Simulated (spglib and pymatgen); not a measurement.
Space group Cm (No. 8); a = 5.041 Å, b = 8.714 Å, c = 4.652 Å, α = 90.00°, β = 90.70°, γ = 90.00°

```csv
atom,site,symmetry,x,y,z
Li,4b,1,0.0031,0.3390,0.5035
Nb,2a,m,0.0248,0.0000,0.0185
O,2a,m,0.3116,0.0000,0.2465
F,2a,m,0.1776,0.5000,0.7453
F,4b,1,0.3356,0.3389,0.2440
F,4b,1,0.1543,0.1615,0.7473
```

Q: Do the factor-group analysis of the Γ-point phonons.

A: Point group m, 9 atoms in the primitive cell, 27 modes. Γ = 15A' + 12A''. Acoustic: 2A' + A''. IR active: 13A' + 11A''. Raman active: 13A' + 11A''. Silent: none. (Labels as in phonopy's character tables, standard setting.)

Q: State what symmetry allows for the dielectric, piezoelectric and elastic tensors.

A: 
- Point group = m
- Centre of inversion = no
- Chiral (Sohncke) group = no
- Spontaneous polarisation = allowed, components x, z
- Dielectric tensor = 4 independent; non-zero ε11, ε22, ε33, ε13
- Piezoelectric tensor = 10 independent; non-zero d11, d12, d13, d15, d24, d26, d31, d32, d33, d35
- Elastic tensor = 13 independent; non-zero C11, C12, C13, C15, C22, C23, C25, C33, C35, C44, C46, C55, C66

(Cartesian frame: b along y, a along x; Voigt indices.)

Structure: Materials Project mp-755505, relaxed with DFT. By spglib and pymatgen, symprec 0.01 Å.
